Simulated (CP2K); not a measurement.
Input and output of a self-consistent single point for a (100) slab of Ba (cut from a parent of space group no. 229; 2 atoms in the cell) (CP2K).

Computed with PBE, GPW, TZVP-MOLOPT-PBE-GTH basis, GTH-PBE potentials (POTENTIAL_UZH) in CP2K 2026.2.

```xyz
2
Lattice="4.9919 0.0000 0.0000 0.0000 4.9919 0.0000 0.0000 0.0000 16.5100" Properties=species:S:1:pos:R:3 pbc="T T T"
Ba     0.0000     0.0000     9.5100
Ba     2.4959     2.4959     7.0000
```

Reference input (self-consistent single point, DFT PBE, GPW, DZVP-MOLOPT-SR-GTH basis, GTH-PBE potentials (GTH_POTENTIALS)): CUTOFF = 500 Ry; REL_CUTOFF = 40 Ry; SMEAR/METHOD = MARZARI_VANDERBILT; SIGMA = 0.272 eV; KPOINTS/SCHEME = MONKHORST-PACK 7 7 1; XC_FUNCTIONAL = PBE; Ba/BASIS_SET = DZVP-MOLOPT-SR-GTH-q10; Ba/POTENTIAL = GTH-PBE-q10; METHOD = GPW; EPS_DEFAULT = 1e-10; NGRIDS = 5; SCF_GUESS = ATOMIC. This run's input differs from it in these lines:

```diff
@@ -9,4 +9,4 @@
   &DFT
-    BASIS_SET_FILE_NAME BASIS_MOLOPT
-    POTENTIAL_FILE_NAME GTH_POTENTIALS
+    BASIS_SET_FILE_NAME BASIS_MOLOPT_UZH
+    POTENTIAL_FILE_NAME POTENTIAL_UZH
     &QS
@@ -72,3 +72,3 @@
     &KIND Ba
-      BASIS_SET DZVP-MOLOPT-SR-GTH-q10
+      BASIS_SET TZVP-MOLOPT-PBE-GTH-q10
       POTENTIAL GTH-PBE-q10
```

Output, abridged:

```
 SCF WAVEFUNCTION OPTIMIZATION

  Step     Update method      Time    Convergence         Total energy    Change
     1 NoMix/Diag. 0.30E+00      -     1.46513652       -50.9750299174 -5.10E+01
     2 Broy./Diag. 0.30E+00      -     0.02109869       -50.6606473667  3.14E-01
     3 Broy./Diag. 0.30E+00      -     0.05882291       -50.7033407207 -4.27E-02
     4 Broy./Diag. 0.30E+00      -     0.00856455       -50.8073029797 -1.04E-01
     5 Broy./Diag. 0.30E+00      -     0.00596475       -50.7956486040  1.17E-02
     6 Broy./Diag. 0.30E+00      -     0.00321208       -50.8078262047 -1.22E-02
   [... 9 lines left out ...]
    16 Broy./Diag. 0.30E+00      -     0.00000249       -50.8366155452  1.92E-05
    17 Broy./Diag. 0.30E+00      -     0.00000127       -50.8366221736 -6.63E-06
    18 Broy./Diag. 0.30E+00      -     0.00000012       -50.8366219598  2.14E-07
    19 Broy./Diag. 0.30E+00      -     0.00000006       -50.8366229049 -9.45E-07
  *** SCF run converged in    19 steps ***

  Overlap energy of the core charge distribution:               0.00000000000000
  Self energy of the core charge distribution:               -104.40548833441333
  Core Hamiltonian energy:                                     20.14197604126733
  Hartree energy:                                              40.70172765491293
  Exchange-correlation energy:                                 -7.27508988476265
  Smearing free energy correction:                              0.00025161774690
  Fermi energy:                                                -0.00076277175840

  Total energy:                                               -50.83662290492751

 ENERGY| Total FORCE_EVAL ( QS ) energy [hartree]            -50.836622896740742

 FORCES| Atomic forces [hartree/bohr]
   [... lines left out ...]

 STRESS| Analytical stress tensor [bar]
 STRESS|                        x                   y                   z
 STRESS|      x       -4.29776282818E+03   1.24438031303E-06   2.03288744270E-10
 STRESS|      y        1.24438031303E-06  -4.29776282818E+03   1.44879220704E-10
 STRESS|      z        2.03288744270E-10   1.44879220704E-10   2.14385839758E+03
 STRESS| 1/3 Trace                                            -2.15055575293E+03
```

The run converged in 19 iterations. Against the reference run the largest force goes from 0.517 to 0.219 eV/Å.

The starting cell has typed, rounded lattice constants, without a prior relaxation at this level. The slab is cut from that crystal, and its faces are unrelaxed. Its lattice was rescaled in the plane by a random factor within 2.5 % of one. Values carry the incompleteness of an atom-centred basis.

Cost on one core of a shared machine: roughly 40 s.
